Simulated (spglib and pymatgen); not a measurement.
Tb₂S₃: a form to analyse

```
CELL_PARAMETERS angstrom
      7.32802     0.00000     0.00000
      0.00000     3.89966     0.00000
      0.00000     0.00000    15.22144
ATOMIC_POSITIONS crystal
  Tb 0.76626 0.25000 0.45683
  Tb 0.23374 0.75000 0.54317
  Tb 0.73374 0.75000 0.95683
  Tb 0.26626 0.25000 0.04317
  Tb 0.14216 0.25000 0.79569
  Tb 0.85784 0.75000 0.20431
  Tb 0.35784 0.75000 0.29569
  Tb 0.64216 0.25000 0.70431
  S  0.01039 0.25000 0.60782
  S  0.98961 0.75000 0.39218
  S  0.48961 0.75000 0.10782
  S  0.51039 0.25000 0.89218
  S  0.14993 0.25000 0.21838
  S  0.85007 0.75000 0.78162
  S  0.35007 0.75000 0.71838
  S  0.64993 0.25000 0.28162
  S  0.37584 0.25000 0.43256
  S  0.62416 0.75000 0.56744
  S  0.12416 0.75000 0.93256
  S  0.87584 0.25000 0.06744
```

Question: Give the reciprocal lattice vectors (with 2π) and the volume of the Brillouin zone.

Answer: rows in 1/Å:
```
0.8574  0.0000  0.0000
0.0000  1.6112  0.0000
0.0000  0.0000  0.4128
```

Zone volume 0.5703 Å⁻³.

Question: Reduce the Γ-centred 6×10×4 Monkhorst–Pack mesh by symmetry and time reversal: how many points are left?

Answer: 72 of 240.

The structure is the DFT-relaxed one (GGA, GGA+U or r2SCAN) of Materials Project entry mp-1205297. Analysis: spglib and pymatgen, 0.01 Å.
